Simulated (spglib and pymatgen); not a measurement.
**YbAg2 in I4/mmm**

```cif
data_Ag4Yb2
_chemical_formula_sum 'Yb2 Ag4'
_space_group_name_H-M_alt 'I4/mmm'
_space_group_IT_number 139
_space_group_name_Hall '-I 4 2'
_cell_length_a 3.72810
_cell_length_b 3.72810
_cell_length_c 9.39854
_cell_angle_alpha 90.000
_cell_angle_beta 90.000
_cell_angle_gamma 90.000
loop_
_atom_site_label
_atom_site_type_symbol
_atom_site_symmetry_multiplicity
_atom_site_Wyckoff_symbol
_atom_site_fract_x
_atom_site_fract_y
_atom_site_fract_z
_atom_site_occupancy
Yb1 Yb 2 a 0.00000 0.00000 0.00000 1
Ag1 Ag 4 e 0.00000 0.00000 0.32825 1
```

Describe the stacking of atomic layers parallel to (110) and the surface mesh of an ideal cut.

Surface mesh 5.272 Å × 5.388 Å, angle 119.3°, area 24.78 Å². The stacking repeats (up to a lateral shift) every 2.636 Å. Layers (atoms within 0.1 Å grouped), per mesh:

```csv
layer,height (Å),atoms,gap to next (Å)
1,0.00,Ag2 Yb,2.64
```

Structure: Materials Project mp-1008617, relaxed with DFT. (spglib and pymatgen; tolerance 0.01 Å.)
